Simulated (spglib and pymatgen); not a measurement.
Simulated powder pattern, Co Kα, λ = 1.79026 Å (kinematic, ideal powder, no thermal factors, no anomalous dispersion; the 14 strongest lines at most, above 1 %, up to 2θ = 90°):

```json
[
 {"2θ (°)": "20.54", "I/Imax (%)": "27"},
 {"2θ (°)": "27.34", "I/Imax (%)": "12"},
 {"2θ (°)": "36.06", "I/Imax (%)": "8.0"},
 {"2θ (°)": "40.44", "I/Imax (%)": "14"},
 {"2θ (°)": "41.79", "I/Imax (%)": "20"},
 {"2θ (°)": "41.86", "I/Imax (%)": "100"},
 {"2θ (°)": "51.91", "I/Imax (%)": "33"},
 {"2θ (°)": "56.35", "I/Imax (%)": "13"},
 {"2θ (°)": "56.41", "I/Imax (%)": "8.4"},
 {"2θ (°)": "59.55", "I/Imax (%)": "4.6"},
 {"2θ (°)": "67.79", "I/Imax (%)": "6.1"},
 {"2θ (°)": "68.75", "I/Imax (%)": "20"},
 {"2θ (°)": "76.34", "I/Imax (%)": "18"},
 {"2θ (°)": "76.49", "I/Imax (%)": "11"}
]
```

Q: Which structure gives this pattern?
A. SmSiPt3, P4mm (No. 99), a = b = 4.0651 Å, c = 5.4611 Å, α = β = γ = 90.00°
B. Sm(SiIr)2, I4/mmm (No. 139), a = b = 4.0902 Å, c = 10.0402 Å, α = β = γ = 90.00°
C. Sm(MnSi)2, I4/mmm (No. 139), a = b = 3.9262 Å, c = 10.5991 Å, α = β = γ = 90.00°
D. SmZnSi, P-6m2 (No. 187), a = b = 4.1241 Å, c = 4.1859 Å, α = β = 90.00°, γ = 120.00°

A: B, Sm(SiIr)2, I4/mmm (No. 139), a = b = 4.0902 Å, c = 10.0402 Å, α = β = γ = 90.00°

Other candidates: SmZnSi, DFT-relaxed, Materials Project mp-1218957; Sm(MnSi)2, DFT-relaxed, Materials Project mp-13473; SmSiPt3, DFT-relaxed, Materials Project mp-1207210.

The structure is the DFT-relaxed one (GGA, GGA+U or r2SCAN) of Materials Project entry mp-12097. Worked out with spglib and pymatgen to 0.01 Å.
